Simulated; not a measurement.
# Stack of 1T-NiSe2 under CrSi2P4, upper layer turned by 180° in a perpendicular field, part 2 of 4

Aim: how the stack of 1T-NiSe2 under CrSi2P4, upper layer turned by 180° screens a field along its normal, and what the field does to its bands. A positive field points along +c.

Plane-wave DFT, LDA, built-in PAW.

So far. Step 2 (Relaxing the slab): The lattice constant a goes from 3.515 to 3.363 Å.

### Step 3. Atoms held, field 0, start network

A sawtooth potential applies the field, turning back in the middle of the vacuum. With the dipole correction the typed value is the field outside the slab. The induced dipole is small, so the SCF threshold is tight.

The cell differs from the one that the last finished run ended in (c 57.243 → 33.285 Å).

Input file input.yaml:

```yaml
crystal:
  lattice:
    - [3.3629229859, 0.0, 0.0]
    - [-1.681461493, 2.9123767368, 0.0]
    - [0.0, 0.0, 33.2853581105]
  atoms:
    - { symbol: Se, position: [0.6666666667, 0.3333333333, 0.2703891594] }
    - { symbol: Ni, position: [0.0, 0.0, 0.3087069015] }
    - { symbol: Se, position: [0.3333333333, 0.6666666667, 0.3470896709] }
    - { symbol: P, position: [0.3333333333, 0.6666666667, 0.4535272814] }
    - { symbol: Si, position: [0.0, 0.0, 0.4853686182] }
    - { symbol: P, position: [0.0, 0.0, 0.5527937928] }
    - { symbol: Cr, position: [0.3333333333, 0.6666666667, 0.5915396592] }
    - { symbol: P, position: [0.0, 0.0, 0.6304012884] }
    - { symbol: Si, position: [0.0, 0.0, 0.6978896438] }
    - { symbol: P, position: [0.3333333333, 0.6666666667, 0.7296108406] }
kpoints:
  mp_grid: { grid: [18, 18, 1] }
  band_path:
    path: [[0, 0, 0], [0.5, 0, 0], [0.33333333, 0.33333333, 0], [0, 0, 0]]
    npoints: 16
hamiltonian:
  xc: lda
scf:
  occupations: { method: fermi_dirac, width: 0.02585 }
  convergence: { dr2_threshold: 1.0e-10 }
efield:
  axis: 3
  dipole_correction: true
  ramp_position: 0.97
  ramp_width: 0.06
  amplitude: 0
output:
  dos: { projected: true, e_range: [-6, 5] }
  bader: true
  write_potential: true
  write_density: true
  volumetric_format: npy
  elf: true
```

Command:

```sh
$ dft run input.yaml --threads 4 --pin off --max-ram 12288MiB --backend cpu --events-out ev --progress --plain --runs-dir out
```

Numbers of over 12 decimals in the logs are rounded to 6 here.

Log:

```text
[...]
Crystal: 10 atoms, lattice volume = 326.000 Å³
Basis set: ecut = 420 eV, 6411 PW (Γ)
Bands: 56, of which v1, the nominal top of the filled ones, is band 46 counted from 1 (45 counted from 0)
Symmetry: 6 space group operations
[...]
k-points: 37 of 324 (time reversal used)
[...]
SCF iter   1: F=—  HF=-23986.317066 eV  |F-HF|=—  |Δ(HF+E_count)|=         —  Δρ=6.71e-3  dr2=2.05e-1  ethr=1.77e-3  p=0.001 e·Å  D=3.47e-4 V/Å  ΔV_dip=-0.01 eV  dr2_dipole=3.52e-2  V_vac-E_F(+/−)=5.15/5.16 eV  ⟨swp⟩=10.1  Hψ=10400  notcnv=0  defer=19
efield: sawtooth ramp at fractional position 0.9700 (set: `efield.ramp_position`, or a place that a band, a saddle search or an elastic batch's reference lends), width 0.0600; the density the first Hamiltonian is built on has a dipole p = 0.001 e·Å; the dipole correction subtracts the counter field D = 3.47e-4 V/Å, which shifts the + side's vacuum level by -0.01 eV against the − side's; the planar-averaged density in the ramp window peaks in size at 1.9e-5 e/Å³
[...]
SCF iter   2: F=—  HF=-23986.407213 eV  |F-HF|=—  |Δ(HF+E_count)|=   9.01e-2  Δρ=1.49e-2  dr2=1.29e0  ethr=2.23e-4  p=0.012 e·Å  D=6.50e-3 V/Å  ΔV_dip=-0.22 eV  dr2_dipole=1.65e-2  V_vac-E_F(+/−)=4.83/5.05 eV  ⟨swp⟩=3.9  Hψ=4869  notcnv=0  defer=102  recentre
[...]
SCF iter  18: F=-23986.291464 eV  HF=-23986.291464 eV  |F-HF|=8.00e-11  |Δ(HF+E_count)|=  6.48e-10  Δρ=7.17e-8  dr2=5.46e-11  ethr=1.00e-12  p=-0.010 e·Å  D=-5.76e-3 V/Å  ΔV_dip=0.19 eV  dr2_dipole=9.55e-12  V_vac-E_F(+/−)=5.27/5.08 eV  ⟨swp⟩=12.0  Hψ=6727  notcnv=0
SCF 1 converged in 18 iterations: F = -23986.291464 eV  dr2 = 5.46e-11
[...]
NSCF: frozen V_eff on 49 k-points
efield: sawtooth ramp at fractional position 0.9700 (kept from the solve that this one continues, or follows in the run), width 0.0600; the density the first Hamiltonian is built on has a dipole p = -0.010 e·Å; the dipole correction subtracts the counter field D = -5.76e-3 V/Å, which shifts the + side's vacuum level by +0.19 eV against the − side's; the planar-averaged density in the ramp window peaks in size at 4.5e-6 e/Å³
[...]
SCF converged after 18 iterations
Free energy (F): -23986.291464 eV
[...]
Internal energy: -23986.286021 eV  (E = F + TS)
E sigma→0 (E₀):  -23986.288742 eV
Entropy (-TS):   -0.005442 eV (-0.544 meV/atom)
Fermi energy:    2.654723 eV
Dipole field:    D = -0.005758 V/Å  (p = -0.010374 e·Å, saw-weighted, corrected)
Work function:   Φ+ = 5.2724 eV   Φ− = 5.0807 eV
Levels:          The Fermi level and band energies are counted from a zero that moves with the ramp; work functions are not
[...]
--- Band table (eV; the first three rows and the last of 37) ---
  k-point 0: bands = [... 42 lower, 1.9183, 2.3688, 2.9014, 2.9014, 4.5235, 4.5235, 5.1721, 5.1721, ... 6 higher]
  k-point 1: bands = [... 42 lower, 1.8339, 2.3736, 2.6799, 2.8438, 4.2680, 4.4868, 5.0195, 5.1626, ... 6 higher]
  k-point 2: bands = [... 42 lower, 1.8638, 2.1543, 2.3660, 2.6728, 3.6826, 4.3995, 4.6782, 4.7376, ... 6 higher]
  k-point 36: bands = [... 42 lower, 0.8539, 0.9479, 1.4166, 2.1112, 2.6370, 2.9336, 3.0244, 3.4637, ... 6 higher]
--- Bader charges: 10 sites ---
  site symbol  charge [e]  shift [e]
     0     Se     -0.1505     0.0011
     1     Ni      0.2957     0.0023
     2     Se     -0.1407     0.0012
     3      P     -1.3598     0.0200
     4     Si      1.7862     0.0290
     5      P     -0.8212     0.0110
     6     Cr      0.7804     0.0040
     7      P     -0.8203     0.0110
     8     Si      1.7934     0.0291
     9      P     -1.3633     0.0201
  estimated error of the sums over rays = 8.2e-4 e
```

Run time: 73 s. Hardware: 4 threads of Intel Xeon Platinum 8259CL at 2.50GHz (Skylake/Cascade Lake), shared host; peak memory 1.3 GiB; 4.8 min of CPU time.

This step gave:

| Item | Value |
| --- | --- |
| energy at zero smearing | -23986.2887 eV |
| work function, upper face | 5.272 eV |
| work function, lower face | 5.081 eV |
| dipole along the normal | -0.01037 e·Å |
| step between the vacuum levels | 0.1917 eV |

Running mean over a fixed 2.5 Å (it still follows the layers) of the planar mean; the ramp of the sawtooth is left out. Table of electron's electrostatic potential energy less the Fermi level by z:

| z (Å) | electron's electrostatic potential energy less the Fermi level (eV) |
| --- | --- |
| 4 | 5.08 |
| 5 | 5.08 |
| 6 | 5.03 |
| 7 | 4.24 |
| 8 | 0.580 |
| 9 | -4.74 |
| 10 | -8.06 |
| 11 | -7.40 |
| 12 | -2.13 |
| 13 | 1.85 |
| 14 | -0.570 |
| 15 | -7.03 |
| 16 | -8.74 |
| 17 | -5.33 |
| 18 | -5.06 |
| 19 | -8.59 |
| 20 | -9.03 |
| 21 | -6.22 |
| 22 | -5.07 |
| 23 | -6.93 |
| 24 | -8.80 |
| 25 | -2.86 |
| 26 | 3.61 |
| 27 | 5.18 |
| 28 | 5.27 |
| 29 | 5.27 |
| 30 | 5.27 |

The density of states has structure finer than the step of the table below, so its rows give means over 0.2 eV, whole bins alone (the curve runs from -6 to 1.99 eV). Peaks (eV: height): -5.48: 17.1, -4.46: 13.1, -4.26: 13.9, -2.47: 19.5, -2.33: 15.5, -2.17: 12.7, -1.92: 16.1.

Density of states against energy, zero at the Fermi level; means over each step:

| energy (eV) | density of states (states/eV a cell) |
| --- | --- |
| -5.8 | 3.36 |
| -5.6 | 8.18 |
| -5.4 | 8.29 |
| -5.2 | 6.57 |
| -5.0 | 4.59 |
| -4.8 | 3.12 |
| -4.6 | 5.66 |
| -4.4 | 8.72 |
| -4.2 | 9.06 |
| -4.0 | 7.23 |
| -3.8 | 5.20 |
| -3.6 | 5.25 |
| -3.4 | 5.38 |
| -3.2 | 7.49 |
| -3.0 | 9.85 |
| -2.8 | 9.00 |
| -2.6 | 7.05 |
| -2.4 | 12.7 |
| -2.2 | 10.0 |
| -2.0 | 11.3 |
| -1.8 | 9.72 |
| -1.6 | 8.68 |
| -1.4 | 6.92 |
| -1.2 | 5.67 |
| -1.0 | 6.23 |
| -0.8 | 5.37 |
| -0.6 | 2.62 |
| -0.4 | 1.52 |
| -0.2 | 0.738 |
| 0.0 | 2.00 |
| 0.2 | 3.97 |
| 0.4 | 4.54 |
| 0.6 | 6.19 |
| 0.8 | 6.97 |
| 1.0 | 5.57 |
| 1.2 | 4.45 |
| 1.4 | 4.55 |
| 1.6 | 6.45 |
| 1.8 | 5.41 |

Projected DOS per atom over height of the atomic layer and energy from the Fermi level. Layers: Se Ni Se P Si P Cr P Si P from below.

Ten even steps from '_' (0.00 states/eV) to '@' (3.86 states/eV), each cell a mean:
```
______......--......
......______::..____
::..::______--______
::::::______**______
::..::______==______
......______..______
____________..______
..__..______==______
......______++______
..--..::__..::..__..
::++..::__::==::__--
..##..::__::==::__::
..@@..::__..--::..::
..++..--..::::::..::
..--................
..--....____..____..
::==::..__......__..
::%%::..............
__..______..__..____
::..........__......
==::==......__......
..__..______________
```
Columns: height of the atomic layer (Å) from 9 to 24.3 (not evenly spaced); rows upwards: energy from the Fermi level (eV) from -5.96 to 1.96.

The electronic bands at the labelled points (eV, zero at the Fermi level):

| point | band 43 | band 44 | band 45 | band 46 | band 47 | band 48 | band 49 | band 50 |
| --- | --- | --- | --- | --- | --- | --- | --- | --- |
| Γ | -0.74 | -0.29 | 0.25 | 0.25 | 1.87 | 1.87 | 2.52 | 2.52 |
| halfway | -1.44 | -1.01 | -0.78 | -0.78 | 0.16 | 1.17 | 1.54 | 1.59 |
| M | -2.16 | -1.88 | -1.31 | -1.29 | 0.56 | 0.61 | 0.88 | 1.23 |
| halfway | -1.90 | -1.77 | -1.49 | -0.82 | 0.20 | 0.41 | 0.60 | 0.82 |
| K | -1.80 | -1.71 | -1.24 | -0.54 | -0.02 | 0.28 | 0.37 | 0.81 |
| halfway | -1.59 | -1.37 | -0.90 | -0.71 | 0.35 | 0.78 | 1.02 | 1.25 |
| Γ | -0.74 | -0.29 | 0.25 | 0.25 | 1.87 | 1.87 | 2.52 | 2.52 |

Electrostatic potential energy in the ca plane at fractional y = 1.000, with atoms of Ni and Si and P within 0.2 Å of it. With pseudopotentials it is smooth inside the atoms' cores, unlike the true potential.

Ten even steps from '0' (-62 eV) to '9' (8 eV), each cell a mean:
```
99999999999840016999999999986201586200488720
99999999999975458999999999998545788645789864
99999999998888888899999999988888999888888888
99999999988889998889999999888899999999988899
99999999987889998788999999888899999999988899
99999999998889998889999999988889999999988899
99999999999987678999999999998767898767889886
99999999999862137999999999987313687312688741
99999999999840016999999999985100586100388610
```
Columns run along c (16.0 Å, from fractional 0.16 to 0.64 of the cell; values clipped at the 3rd and 97th percentile), rows up along a (3.4 Å). Atoms in or near the plane, at fractional coordinates: Ni at (0.31, 0.00), Si at (0.49, 0.00), P at (0.55, 0.00), P at (0.63, 0.00).

ELF in the ca plane at fractional y = 1.000, with atoms of Ni and Si and P within 0.2 Å of it. It is the smooth field of the valence electrons, not physical close to the nuclei.

Ten even steps from '0' (0.00) to '9' (0.93), each cell a mean:
```
00000000011124532211000000134323899502654651
00000001233322222332100012357755777778853687
00000013566642225665410035678875444678622378
00000135777653246777620157777753111344211134
00000146777753246777630157776653101232100123
00000124667652235676520146777764223566411256
00000012345422223554210023568875566788742588
00000000112223422221000001246534798635754674
00000000011135642110000000133234899400454520
```
Columns run along c (16.0 Å, from fractional 0.16 to 0.64 of the cell), rows up along a (3.4 Å). Atoms in or near the plane, at fractional coordinates: Ni at (0.31, 0.00), Si at (0.49, 0.00), P at (0.55, 0.00), P at (0.63, 0.00).

Valence density in the ca plane at fractional y = 1.000, with atoms of Ni and Si and P within 0.2 Å of it. It is the smooth field of the valence electrons, not physical close to the nuclei.

Ten steps, logarithmic in the rise over the least value, from '0' (0 e/Å³) to '9' (42 e/Å³), each cell a mean:
```
00000000000000000000014886200000000000110111
00000000000000000000012443110000000001111111
00000000000000000000111111111000000001111000
00000000000000000001111101111100000011110000
00000000000000000001111001111100000011110000
00000000000000000001111111111000000011111000
00000000000000000000111222110000000001111110
00000000000000000000013674100000000001111111
00000000000000000000015997200000000000100112
```
Columns run along c (16.0 Å, from fractional 0.05 to 0.53 of the cell), rows up along a (3.4 Å). Atoms in or near the plane, at fractional coordinates: Ni at (0.31, 0.00), Si at (0.49, 0.00).

The work function of the upper face is 5.27 eV.

### Step 4. Single point, field 0.05 V/Å

input.yaml, as its differences from that of step 3:

```diff
@@ -31,6 +31,4 @@
   ramp_width: 0.06
-  amplitude: 0
+  amplitude: 0.05
 output:
-  dos: { projected: true, e_range: [-6, 5] }
-  bader: true
   write_potential: true
@@ -38,2 +36 @@
   volumetric_format: npy
-  elf: true
```

Log:

```text
[...]
Crystal: 10 atoms, lattice volume = 326.000 Å³
Basis set: ecut = 420 eV, 6411 PW (Γ)
Bands: 56, of which v1, the nominal top of the filled ones, is band 46 counted from 1 (45 counted from 0)
Symmetry: 6 space group operations
[...]
k-points: 37 of 324 (time reversal used)
[...]
k-point 0: bands = [... 42 lower, 1.9275, 2.3668, 2.8931, 2.8931, 4.5153, 4.5153, 5.1714, 5.1714, ... 6 higher]
  k-point 1: bands = [... 42 lower, 1.8351, 2.3715, 2.6717, 2.8356, 4.2597, 4.4785, 5.0191, 5.1636, ... 6 higher]
  k-point 2: bands = [... 42 lower, 1.8616, 2.1473, 2.3626, 2.6646, 3.6742, 4.3912, 4.6783, 4.7385, ... 6 higher]
  k-point 36: bands = [... 42 lower, 0.8454, 0.9464, 1.4192, 2.1091, 2.6339, 2.9245, 3.0154, 3.4625, ... 6 higher]
[key lines of the parts left out:]
SCF converged after 22 iterations
Free energy (F): -23986.292122 eV
Fermi energy:    2.647105 eV
Dipole field:    D = 0.020373 V/Å  (p = 0.036704 e·Å, saw-weighted, corrected)
```

It took 41 s on 4 threads; peak memory 1.3 GiB.

The dipole is 0.0367 e·Å, 0.0471 e·Å from its value without field.

### Step 5. Single point, field -0.05 V/Å

input.yaml, as its differences from that of step 4:

```diff
@@ -31,3 +31,3 @@
   ramp_width: 0.06
-  amplitude: 0.05
+  amplitude: -0.05
 output:
```

Log:

```text
[...]
Crystal: 10 atoms, lattice volume = 326.000 Å³
Basis set: ecut = 420 eV, 6411 PW (Γ)
Bands: 56, of which v1, the nominal top of the filled ones, is band 46 counted from 1 (45 counted from 0)
Symmetry: 6 space group operations
[...]
k-points: 37 of 324 (time reversal used)
[...]
k-point 0: bands = [... 42 lower, 1.9094, 2.3708, 2.9094, 2.9094, 4.5314, 4.5314, 5.1726, 5.1726, ... 6 higher]
  k-point 1: bands = [... 42 lower, 1.8327, 2.3758, 2.6879, 2.8518, 4.2759, 4.4946, 5.0197, 5.1616, ... 6 higher]
  k-point 2: bands = [... 42 lower, 1.8659, 2.1609, 2.3693, 2.6807, 3.6907, 4.4074, 4.6775, 4.7371, ... 6 higher]
  k-point 36: bands = [... 42 lower, 0.8620, 0.9492, 1.4140, 2.1133, 2.6401, 2.9423, 3.0331, 3.4649, ... 6 higher]
[key lines of the parts left out:]
SCF converged after 21 iterations
Free energy (F): -23986.293159 eV
Fermi energy:    2.661985 eV
Dipole field:    D = -0.031891 V/Å  (p = -0.057455 e·Å, saw-weighted, corrected)
```

Wall time 41 s (4 threads); peak memory 1.2 GiB.

The dipole is -0.0575 e·Å, -0.0471 e·Å from its value without field.

### Step 6. Atoms held, field 0.1 V/Å

input.yaml, as its differences from that of step 5:

```diff
@@ -29,5 +29,5 @@
   dipole_correction: true
-  ramp_position: 0.97
-  ramp_width: 0.06
-  amplitude: -0.05
+  ramp_position: 0.963
+  ramp_width: 0.07
+  amplitude: 0.1
 output:
```

Log:

```text
[...]
Crystal: 10 atoms, lattice volume = 326.000 Å³
Basis set: ecut = 420 eV, 6411 PW (Γ)
Bands: 56, of which v1, the nominal top of the filled ones, is band 46 counted from 1 (45 counted from 0)
Symmetry: 6 space group operations
[...]
k-points: 37 of 324 (time reversal used)
[...]
k-point 0: bands = [... 42 lower, 1.9404, 2.3683, 2.8880, 2.8880, 4.5102, 4.5102, 5.1742, 5.1742, ... 6 higher]
  k-point 1: bands = [... 42 lower, 1.8424, 2.3729, 2.6666, 2.8304, 4.2546, 4.4734, 5.0221, 5.1682, ... 6 higher]
  k-point 2: bands = [... 42 lower, 1.8628, 2.1437, 2.3629, 2.6595, 3.6689, 4.3861, 4.6816, 4.7433, ... 6 higher]
  k-point 36: bands = [... 42 lower, 0.8402, 0.9482, 1.4256, 2.1105, 2.6344, 2.9187, 3.0095, 3.4648, ... 6 higher]
[key lines of the parts left out:]
SCF converged after 22 iterations
Free energy (F): -23986.295134 eV
Fermi energy:    2.642664 eV
Dipole field:    D = 0.046493 V/Å  (p = 0.083761 e·Å, saw-weighted, corrected)
```

Run time: 41 s. Hardware: 4 threads; peak memory 1.2 GiB; 2.6 min of CPU time.

The dipole is 0.0838 e·Å, 0.0941 e·Å from its value without field.

### Step 7. Atoms held, field 0.2 V/Å

input.yaml, as its differences from that of step 6:

```diff
@@ -31,3 +31,3 @@
   ramp_width: 0.07
-  amplitude: 0.1
+  amplitude: 0.2
 output:
```

Log:

```text
[...]
Crystal: 10 atoms, lattice volume = 326.000 Å³
Basis set: ecut = 420 eV, 6411 PW (Γ)
Bands: 56, of which v1, the nominal top of the filled ones, is band 46 counted from 1 (45 counted from 0)
Symmetry: 6 space group operations
[...]
k-points: 37 of 324 (time reversal used)
[...]
k-point 0: bands = [... 42 lower, 1.9628, 2.3675, 2.8724, 2.8724, 4.4948, 4.4948, 5.1755, 5.1755, ... 6 higher]
  k-point 1: bands = [... 42 lower, 1.8641, 2.3720, 2.6511, 2.8149, 4.2390, 4.4580, 5.0237, 5.1740, ... 6 higher]
  k-point 2: bands = [... 42 lower, 1.8607, 2.1314, 2.3594, 2.6440, 3.6531, 4.3706, 4.6830, 4.7499, ... 6 higher]
  k-point 36: bands = [... 42 lower, 0.8243, 0.9474, 1.4350, 2.1095, 2.6315, 2.9016, 2.9926, 3.4655, ... 6 higher]
[key lines of the parts left out:]
SCF converged after 22 iterations
Free energy (F): -23986.308214 eV
Fermi energy:    2.628461 eV
Dipole field:    D = 0.098708 V/Å  (p = 0.177831 e·Å, saw-weighted, corrected)
```

It took 41 s on 4 threads; peak memory 1.2 GiB; 2.7 min of CPU time.

The dipole is 0.178 e·Å, 0.188 e·Å from its value without field.

### Step 8. Atoms held, field 0.3 V/Å

input.yaml, as its differences from that of step 7:

```diff
@@ -29,6 +29,8 @@
   dipole_correction: true
-  ramp_position: 0.963
-  ramp_width: 0.07
-  amplitude: 0.2
+  ramp_position: 0.9609
+  ramp_width: 0.0743
+  amplitude: 0.3
 output:
+  dos: { projected: true, e_range: [-6, 5] }
+  bader: true
   write_potential: true
@@ -36 +38,2 @@
   volumetric_format: npy
+  elf: true
```

Log:

```text
[...]
Crystal: 10 atoms, lattice volume = 326.000 Å³
Basis set: ecut = 420 eV, 6411 PW (Γ)
Bands: 56, of which v1, the nominal top of the filled ones, is band 46 counted from 1 (45 counted from 0)
Symmetry: 6 space group operations
[...]
k-points: 37 of 324 (time reversal used)
[...]
--- Bader charges: 10 sites ---
  site symbol  charge [e]  shift [e]
     0     Se     -0.1680     0.0011
     1     Ni      0.2965     0.0023
     2     Se     -0.1392     0.0012
     3      P     -1.3609     0.0200
     4     Si      1.7860     0.0289
     5      P     -0.8209     0.0109
     6     Cr      0.7808     0.0040
     7      P     -0.8212     0.0111
     8     Si      1.7931     0.0292
     9      P     -1.3463     0.0201
  estimated error of the sums over rays = 8.4e-4 e
[key lines of the parts left out:]
SCF converged after 23 iterations
Free energy (F): -23986.330696 eV
Fermi energy:    2.611589 eV
Dipole field:    D = 0.150849 V/Å  (p = 0.271769 e·Å, saw-weighted, corrected)
```

It took 79 s on 4 threads; peak memory 1.3 GiB; 5.2 min of CPU time.

The dipole is 0.272 e·Å, 0.282 e·Å from its value without field.

(Part 2 of 4 ends here.)

[Logs are printed without paths, hosts, clocks, repeated set-up lines and the standing remarks that a program may print on its own settings, such as how far it seeks lower states.]

[Hosts, paths, dates, database ids (printed as entryN), source tags and the programs' standing remarks are cut or masked in the printed files.]

[Maps of the electrostatic potential energy from the program leave out the sawtooth potential of an applied field or a dipole correction, so their vacuum need not be flat; planar profiles and work functions include it.]

[The density of states shown here was stored with 400 of the rows of the run's finer table, so its peaks can read low, often by over a quarter, or be missed, and its means over a window can be off by a tenth or more.]
